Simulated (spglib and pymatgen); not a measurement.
**Rb₄Fe₂O₅ in C2/c**

Space group C2/c (No. 15); a = 7.1167 Å, b = 17.5783 Å, c = 7.2587 Å, α = γ = 90.00°, β = 103.89°

```json
[
 {"atom": "Rb", "site": "4e", "symmetry": "2", "x": "0.0000", "y": "0.5375", "z": "0.2500"},
 {"atom": "Rb", "site": "4e", "symmetry": "2", "x": "0.0000", "y": "0.0206", "z": "0.7500"},
 {"atom": "Rb", "site": "8f", "symmetry": "1", "x": "0.1472", "y": "0.3200", "z": "0.1139"},
 {"atom": "Fe", "site": "8f", "symmetry": "1", "x": "0.1511", "y": "0.1538", "z": "0.4054"},
 {"atom": "O", "site": "8f", "symmetry": "1", "x": "0.2838", "y": "0.0768", "z": "0.5438"},
 {"atom": "O", "site": "8f", "symmetry": "1", "x": "0.1278", "y": "0.1461", "z": "0.1336"},
 {"atom": "O", "site": "4d", "symmetry": "-1", "x": "0.2500", "y": "0.2500", "z": "0.5000"}
]
```

**Question.** Expand the sites to the full conventional cell.

**Answer.** 44 atoms, in fractional coordinates:

```json
[
 {"atom": "Rb", "x": "0.0000", "y": "0.4625", "z": "0.7500"},
 {"atom": "Rb", "x": "0.0000", "y": "0.5375", "z": "0.2500"},
 {"atom": "Rb", "x": "0.5000", "y": "0.0375", "z": "0.2500"},
 {"atom": "Rb", "x": "0.5000", "y": "0.9625", "z": "0.7500"},
 {"atom": "Rb", "x": "0.0000", "y": "0.0206", "z": "0.7500"},
 {"atom": "Rb", "x": "0.0000", "y": "0.9794", "z": "0.2500"},
 {"atom": "Rb", "x": "0.5000", "y": "0.4794", "z": "0.2500"},
 {"atom": "Rb", "x": "0.5000", "y": "0.5206", "z": "0.7500"},
 {"atom": "Rb", "x": "0.1472", "y": "0.3200", "z": "0.1139"},
 {"atom": "Rb", "x": "0.1472", "y": "0.6800", "z": "0.6139"},
 {"atom": "Rb", "x": "0.3528", "y": "0.1800", "z": "0.8861"},
 {"atom": "Rb", "x": "0.3528", "y": "0.8200", "z": "0.3861"},
 {"atom": "Rb", "x": "0.6472", "y": "0.1800", "z": "0.6139"},
 {"atom": "Rb", "x": "0.6472", "y": "0.8200", "z": "0.1139"},
 {"atom": "Rb", "x": "0.8528", "y": "0.3200", "z": "0.3861"},
 {"atom": "Rb", "x": "0.8528", "y": "0.6800", "z": "0.8861"},
 {"atom": "Fe", "x": "0.1511", "y": "0.1538", "z": "0.4054"},
 {"atom": "Fe", "x": "0.1511", "y": "0.8462", "z": "0.9054"},
 {"atom": "Fe", "x": "0.3489", "y": "0.3462", "z": "0.5946"},
 {"atom": "Fe", "x": "0.3489", "y": "0.6538", "z": "0.0946"},
 {"atom": "Fe", "x": "0.6511", "y": "0.3462", "z": "0.9054"},
 {"atom": "Fe", "x": "0.6511", "y": "0.6538", "z": "0.4054"},
 {"atom": "Fe", "x": "0.8489", "y": "0.1538", "z": "0.0946"},
 {"atom": "Fe", "x": "0.8489", "y": "0.8462", "z": "0.5946"},
 {"atom": "O", "x": "0.2162", "y": "0.4232", "z": "0.4562"},
 {"atom": "O", "x": "0.2162", "y": "0.5768", "z": "0.9562"},
 {"atom": "O", "x": "0.2838", "y": "0.0768", "z": "0.5438"},
 {"atom": "O", "x": "0.2838", "y": "0.9232", "z": "0.0438"},
 {"atom": "O", "x": "0.7162", "y": "0.0768", "z": "0.9562"},
 {"atom": "O", "x": "0.7162", "y": "0.9232", "z": "0.4562"},
 {"atom": "O", "x": "0.7838", "y": "0.4232", "z": "0.0438"},
 {"atom": "O", "x": "0.7838", "y": "0.5768", "z": "0.5438"},
 {"atom": "O", "x": "0.1278", "y": "0.1461", "z": "0.1336"},
 {"atom": "O", "x": "0.1278", "y": "0.8539", "z": "0.6336"},
 {"atom": "O", "x": "0.3722", "y": "0.3539", "z": "0.8664"},
 {"atom": "O", "x": "0.3722", "y": "0.6461", "z": "0.3664"},
 {"atom": "O", "x": "0.6278", "y": "0.3539", "z": "0.6336"},
 {"atom": "O", "x": "0.6278", "y": "0.6461", "z": "0.1336"},
 {"atom": "O", "x": "0.8722", "y": "0.1461", "z": "0.3664"},
 {"atom": "O", "x": "0.8722", "y": "0.8539", "z": "0.8664"},
 {"atom": "O", "x": "0.2500", "y": "0.2500", "z": "0.5000"},
 {"atom": "O", "x": "0.2500", "y": "0.7500", "z": "0.0000"},
 {"atom": "O", "x": "0.7500", "y": "0.2500", "z": "0.0000"},
 {"atom": "O", "x": "0.7500", "y": "0.7500", "z": "0.5000"}
]
```

Structure: Materials Project mp-559809, relaxed with DFT. Worked out with spglib and pymatgen to 0.01 Å.
